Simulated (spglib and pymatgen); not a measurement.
**Ce₅BiSb₄ in R-3m**

Space group R-3m, hexagonal axes (No. 166); a = b = 4.534 Å, c = 55.457 Å, α = β = 90.00°, γ = 120.00°

```
atom  site  symmetry       x       y       z
----  ----  --------  ------  ------  ------
Ce      6c        3m  0.0000  0.0000  0.2981
Ce      3b       -3m  0.0000  0.0000  0.5000
Ce      6c        3m  0.0000  0.0000  0.1004
Sb      6c        3m  0.0000  0.0000  0.4005
Sb      6c        3m  0.0000  0.0000  0.1999
Bi      3a       -3m  0.0000  0.0000  0.0000
```

Task: Do the factor-group analysis of the Γ-point phonons.

Result: Point group -3m, 10 atoms in the primitive cell, 30 modes. Γ = 4A1g + 4Eg + 6A2u + 6Eu. Acoustic: A2u + Eu. IR active: 5A2u + 5Eu. Raman active: 4A1g + 4Eg. Silent: none. (Labels as in phonopy's character tables, standard setting.)

Task: Which tensor components does the point group allow?

Result: 
- Point group: -3m
- Centre of inversion: yes
- Chiral (Sohncke) group: no
- Spontaneous polarisation: forbidden
- Dielectric tensor: 2 independent; non-zero ε11, ε22, ε33
- Piezoelectric tensor: all zero
- Elastic tensor: 6 independent; non-zero C11, C12, C13, C14, C22, C23, C24, C33, C44, C55, C56, C66

(Cartesian frame: a along x, b in the xy plane; Voigt indices.)

Coordinates from mp-1226853 of the Materials Project (computed, not measured). Analysis: spglib and pymatgen, 0.01 Å.
